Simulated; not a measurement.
Worked example: self-consistent single point of LiF (I4mm, 2 atoms in the cell) in the unnamed code.

Level of theory: PBE (plane waves, PAW; the unnamed code).

The change in words: 1 x 1 x 1 supercell, one F atom moved by 0.02 angstrom along z. Reference geometry:
```xyz
2
Lattice="0.0000 2.0210 2.0210 2.0210 0.0000 2.0210 2.0210 2.0210 0.0000" Properties=species:S:1:pos:R:3 pbc="T T T"
Li     0.0000     0.0000     0.0000
F      2.0210     2.0210     2.0210
```

Reference input (self-consistent single point, DFT, PBE, plane waves, default PAW files): basis.ecutwfc = 30.9 Ry; kpoints.mp_grid.grid = 10 10 10; hamiltonian.xc = pbe; hamiltonian.pseudopotentials = {kind: paw} (the program's default PAW files); scf.occupations.method = fermi_dirac; scf.occupations.width = 0.0037 Ry. This run's input differs from it in these lines:

Input for the unnamed code:
```diff
@@ -7,3 +7,3 @@
     - { symbol: Li, position: [0.00000000, 0.00000000, 0.00000000] }
-    - { symbol: F, position: [0.50000000, 0.50000000, 0.50000000] }
+    - { symbol: F, position: [0.50494800, 0.50494800, 0.49505200] }
 basis:
```

The program printed (abridged):

```
SCF iter   1: F=—  HF=-1016.169260 eV  |F-HF|=—  |Δ(HF+E_count)|=         —  Δρ=7.46e-4  dr2=3.75e-5  ethr=1.77e-3  ⟨swp⟩=5.3  Hψ=5660  notcnv=0
all-band conjugate gradients solve this SCF's bands
preconditioner: auto → none
SCF iter   2: F=—  HF=-1016.169251 eV  |F-HF|=—  |Δ(HF+E_count)|=   9.39e-6  Δρ=1.06e-3  dr2=1.13e-4  ethr=3.75e-7  ⟨swp⟩=2.1  Hψ=2107  notcnv=0
   [... lines left out ...]
SCF iter   5: F=—  HF=-1016.169256 eV  |F-HF|=—  |Δ(HF+E_count)|=   1.33e-5  Δρ=2.38e-4  dr2=6.26e-6  ethr=3.97e-9  ⟨swp⟩=2.0  Hψ=1428  notcnv=0
SCF iter   6: F=—  HF=-1016.169254 eV  |F-HF|=—  |Δ(HF+E_count)|=   1.25e-6  Δρ=1.40e-4  dr2=2.19e-6  ethr=3.97e-9  ⟨swp⟩=2.0  Hψ=1326  notcnv=0
SCF iter   7: F=—  HF=-1016.169254 eV  |F-HF|=—  |Δ(HF+E_count)|=   6.12e-7  Δρ=4.24e-5  dr2=2.00e-7  ethr=3.97e-9  ⟨swp⟩=2.0  Hψ=1326  notcnv=0
SCF iter   8: F=-1016.169254 eV  HF=-1016.169254 eV  |F-HF|=6.81e-10  |Δ(HF+E_count)|=   6.14e-8  Δρ=2.67e-6  dr2=7.95e-10  ethr=1.00e-9  ⟨swp⟩=4.2  Hψ=3001  notcnv=0
SCF 1 converged in 8 iterations: F = -1016.169254 eV  dr2 = 7.95e-10
Free energy (F): -1016.169254 eV
Internal energy: -1016.169254 eV  (E = F + TS)
E sigma→0 (E₀):  -1016.169254 eV
Fermi energy:    5.509029 eV
--- Forces (eV/Å), atoms counted from 1 ---
  atom   1  Li     0.00000000    -0.00000000     0.02987049
  atom   2  F      0.00000000     0.00000000    -0.02987029
--- Stress (GPa, compression-positive) ---
        1.338643       0.000000       0.000000
        0.000000       1.338643       0.000000
        0.000000       0.000000       1.394619
  P = ⅓ Tr σ = 1.3573 GPa (13.573 kbar)
  The stress holds the Pulay correction. Without it, at fixed plane waves, as pw.x and ABINIT print it: P = 0.6922 GPa
```

The run converged in 8 iterations. Against the reference run the free energy is nearly the same (within 1 meV/atom), the pressure hardly changes (1.34 to 1.36 GPa), the largest force goes from 0.000 to 0.030 eV/Å and the gap on the mesh moves little (8.997 to 8.996 eV).

The starting cell has typed, rounded lattice constants, without a prior relaxation at this level. Its lattice was rescaled by up to half a per cent. For this run, on top of that: 1 x 1 x 1 supercell, one F atom moved by 0.02 angstrom along z. The unnamed code's pressure includes its estimate of the finite-basis (Pulay) stress. Without the estimate this run gives 0.69 GPa.
